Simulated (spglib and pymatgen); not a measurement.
CuH2SO5: one structure

Space group P-1 (No. 2); a = 5.057 Å, b = 5.245 Å, c = 7.817 Å, α = 108.98°, β = 108.00°, γ = 90.42°

```json
[
 {"atom": "Cu", "site": "1h", "symmetry": "-1", "x": "0.5000", "y": "0.5000", "z": "0.5000"},
 {"atom": "Cu", "site": "1a", "symmetry": "-1", "x": "0.0000", "y": "0.0000", "z": "0.0000"},
 {"atom": "H", "site": "2i", "symmetry": "1", "x": "0.1773", "y": "0.5954", "z": "0.2216"},
 {"atom": "H", "site": "2i", "symmetry": "1", "x": "0.0208", "y": "0.5085", "z": "0.6853"},
 {"atom": "S", "site": "2i", "symmetry": "1", "x": "0.3916", "y": "0.0703", "z": "0.7551"},
 {"atom": "O", "site": "2i", "symmetry": "1", "x": "0.2598", "y": "0.1634", "z": "0.9074"},
 {"atom": "O", "site": "2i", "symmetry": "1", "x": "0.2947", "y": "0.8418", "z": "0.1539"},
 {"atom": "O", "site": "2i", "symmetry": "1", "x": "0.6619", "y": "0.2335", "z": "0.3268"},
 {"atom": "O", "site": "2i", "symmetry": "1", "x": "0.2874", "y": "0.1982", "z": "0.6102"},
 {"atom": "O", "site": "2i", "symmetry": "1", "x": "0.1469", "y": "0.4530", "z": "0.2759"}
]
```

Task: List the strongest reflections for Mo Kα radiation (λ = 0.71073 Å).

Result: Simulated powder pattern, Mo Kα, λ = 0.71073 Å (kinematic, ideal powder, no thermal factors, no anomalous dispersion; the 30 strongest lines at most, above 1 %, up to 2θ = 45°):

| 2θ (°) | I/Imax (%) | hkl |
|---|---|---|
| 8.28 | 28 | (010) |
| 8.33 | 56 | (0 -1 1) |
| 8.54 | 21 | (100) |
| 8.61 | 32 | (-1 0 1) |
| 11.16 | 16 | (1 -1 0) |
| 11.67 | 100 | (011) |
| 11.77 | 14 | (0 -1 2) |
| 11.84 | 77 | (101) |
| 12.00 | 16 | (-1 0 2) |
| 12.59 | 16 | (1 -1 1) |
| 12.62 | 17 | (-1 1 1) |
| 12.76 | 87 | (1 1 -2) |
| 15.58 | 11 | (0 -2 1) |
| 16.16 | 58 | (1 -1 2)+(-2 0 1) |
| 16.22 | 49 | (-1 1 2) |
| 16.60 | 14 | (020) |
| 17.76 | 12 | (1 -2 1) |
| 17.82 | 27 | (1 2 -1) |
| 18.20 | 22 | (2 1 -1) |
| 19.82 | 15 | (1 2 -3) |
| 20.18 | 15 | (2 1 -3) |
| 20.76 | 12 | (112) |
| 21.99 | 12 | (103) |
| 23.67 | 20 | (0 -2 4)+(0 -3 2) |
| 24.12 | 18 | (-2 0 4) |
| 25.35 | 16 | (220) |
| 26.03 | 12 | (-3 0 3) |
| 27.08 | 11 | (-1 2 3) |
| 27.26 | 12 | (2 -1 3) |
| 32.66 | 11 | (-4 0 2)+(-3 2 3) |

Structure: Materials Project mp-24522, relaxed with DFT. Worked out with spglib and pymatgen to 0.01 Å.
